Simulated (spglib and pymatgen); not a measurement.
Space group Immm (No. 71); a = 3.890 Å, b = 6.322 Å, c = 12.933 Å, α = 90.00°, β = 90.00°, γ = 90.00°

| atom | site | symmetry | x | y | z |
|---|---|---|---|---|---|
| Hf | 4j | mm2 | 0.5000 | 0.0000 | 0.1245 |
| Hf | 2c | mmm | 0.0000 | 0.0000 | 0.5000 |
| Si | 4g | m2m | 0.0000 | 0.1920 | 0.0000 |
| Si | 4i | mm2 | 0.0000 | 0.0000 | 0.2843 |
| Cu | 8l | m.. | 0.0000 | 0.3067 | 0.1703 |

Problem. Describe the stacking of atomic layers parallel to (100) and the surface mesh of an ideal cut.

Solution. Surface mesh 6.322 Å × 12.933 Å, angle 90.0°, area 81.77 Å². The stacking repeats (up to a lateral shift) every 1.945 Å. Layers (atoms within 0.1 Å grouped), per mesh:

```tsv
layer	height (Å)	atoms	gap to next (Å)
1	0.00	Cu4 Hf3 Si4	1.95
```

Structure: Materials Project mp-10245, relaxed with DFT. Analysis: spglib and pymatgen, 0.01 Å.
